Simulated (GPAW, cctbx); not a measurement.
# Reading charge transfer from structure factors

(GeTe)2(SnSe)2, P4/nmm (no. 129, origin choice 1), a = 4.2533 Å, b = 4.2533 Å, c = 12.1587 Å, α = 90.00°, β = 90.00°, γ = 90.00°.

```csv
atom,mult.,x,y,z
Te1,2,0,1/2,0.8817
Sn1,2,1/2,0,0.3704
Se1,2,0,1/2,0.3630
Ge1,2,1/2,0,0.8622
```

The cell is a (GeTe)2(SnSe)2 superlattice along [001] of the rock-salt type, started at the mean lattice constant and relaxed freely, with no substrate.

Absolute values of the static structure factors of the conventional cell from DFT (PBE, GPAW) against free spherical atoms, in electrons:

```
hkl   d (Å)  free atoms  crystal
001  12.159        4.97     4.99
002   6.079       16.58    16.61
003   4.053       14.24    14.30
101   4.015       38.81    38.67
102   3.485        6.45     6.88
004   3.040      276.50   276.77
110   3.007      282.88   283.11
103   2.934       65.33    65.23
111   2.920        4.09     4.00
112   2.696       14.29    14.28
```

**Question.** Which way does charge move, and which reflections show it best?

Project each element's phase sum on the total phase. |F| rises if density moves to atoms that scatter in phase and falls if it moves to atoms that scatter against it; the rule is for low angles, since changes of shape take over beyond. Where all elements are in phase the terms compete, and the compactness of the donor's and the acceptor's density matters too.

| hkl | Te in phase | Sn in phase | Se in phase | Ge in phase | change (e) | (%) |
| --- | --- | --- | --- | --- | --- | --- |
| 001 | +1.5 | -1.4 | -1.3 | +1.3 | +0.02 | +0.4 |
| 002 | -0.2 | +0.1 | +0.3 | +0.3 | +0.03 | +0.2 |
| 003 | -1.2 | +1.5 | +1.7 | -1.7 | +0.06 | +0.4 |
| 101 | +1.4 | +1.5 | -1.5 | -1.5 | -0.14 | -0.4 |
| 102 | +2.0 | -2.0 | +2.0 | -2.0 | +0.43 | +6.6 |
| 004 | +2.0 | +2.0 | +1.9 | +1.9 | +0.27 | +0.1 |
| 110 | +2.0 | +2.0 | +2.0 | +2.0 | +0.23 | +0.1 |
| 103 | +1.6 | +1.3 | -1.1 | -1.0 | -0.10 | -0.2 |

Low-angle reflections that set elements apart and change by more than 0.05 e: 003, 101, 102 and 103 (001 and 002 hardly move and tell little). The signs fit a gain of density on Te and Se and a loss on Sn and Ge. The best witness is 102, +6.6 %, where Se enters with +2.0. The real-space density agrees: Voronoi charges Te -0.10, Sn +0.23, Se -0.22, Ge +0.10 e. The shortest bond, Se–Ge, has Δρ = +0.06 e/Å³ at its midpoint.

What the underlying runs cost (SnGeTeSe), on shared hosts:

| program | run | level | atoms | k-mesh | cutoff | hardware | wall time |
| --- | --- | --- | --- | --- | --- | --- | --- |
| GPAW | relaxation | PBE | 8 | 5×5×2 | 570 eV | 4 MPI ranks of Arm Neoverse N1 | 12 min |
| GPAW | SCF and density | PBE | 8 | 6×6×2 | 450 eV | 4 MPI ranks of Arm Neoverse N1 | 41 s |
| cctbx | structure factors | – | – | – | – | 1 thread of Arm Neoverse N1 | 0.48 s |

Each time is that of one step. Some steps read the files of earlier runs, which need not all be listed here.

[Outputs are excerpts: Python notices, other lines and further rows are left out; steps that failed or that the build refused (PBEsol, TPSS) are not shown.]

[Logs are printed without paths, hosts, clocks, repeated set-up lines and the standing remarks that a program may print on its own settings, such as how far it seeks lower states.]
